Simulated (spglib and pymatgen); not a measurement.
Simulated powder pattern, Co Kα, λ = 1.79026 Å (kinematic, ideal powder, no thermal factors, no anomalous dispersion; the 14 strongest lines at most, above 1 %, up to 2θ = 90°):

```json
[
 {"2θ (°)": "40.97", "I/Imax (%)": "8.8"},
 {"2θ (°)": "41.58", "I/Imax (%)": "12"},
 {"2θ (°)": "42.38", "I/Imax (%)": "15"},
 {"2θ (°)": "44.75", "I/Imax (%)": "19"},
 {"2θ (°)": "45.00", "I/Imax (%)": "9.4"},
 {"2θ (°)": "45.32", "I/Imax (%)": "18"},
 {"2θ (°)": "46.07", "I/Imax (%)": "100"},
 {"2θ (°)": "46.70", "I/Imax (%)": "91"},
 {"2θ (°)": "48.29", "I/Imax (%)": "11"},
 {"2θ (°)": "51.29", "I/Imax (%)": "8.9"},
 {"2θ (°)": "52.84", "I/Imax (%)": "15"},
 {"2θ (°)": "55.08", "I/Imax (%)": "13"},
 {"2θ (°)": "84.88", "I/Imax (%)": "10"},
 {"2θ (°)": "87.61", "I/Imax (%)": "10"}
]
```

Q: Which structure gives this pattern?
A. In7Pd3, Im-3m (No. 229), a = b = c = 9.5168 Å, α = β = γ = 90.00°
B. CdTe, Cmc2₁ (No. 36), a = 4.7211 Å, b = 8.0723 Å, c = 7.6369 Å, α = β = γ = 90.00°
C. Te7Pd20, R-3, hexagonal axes (No. 148), a = b = 11.9498 Å, c = 11.2807 Å, α = β = 90.00°, γ = 120.00°
D. La7Pd3, P6₃mc (No. 186), a = b = 10.3554 Å, c = 6.6268 Å, α = β = 90.00°, γ = 120.00°

A: C, Te7Pd20, R-3, hexagonal axes (No. 148), a = b = 11.9498 Å, c = 11.2807 Å, α = β = 90.00°, γ = 120.00°

Other candidates: CdTe, DFT-relaxed, Materials Project mp-685146; La7Pd3, DFT-relaxed, Materials Project mp-1105925; In7Pd3, DFT-relaxed, Materials Project mp-568655.

The structure is the DFT-relaxed one (GGA, GGA+U or r2SCAN) of Materials Project entry mp-29639. By spglib and pymatgen, symprec 0.01 Å.
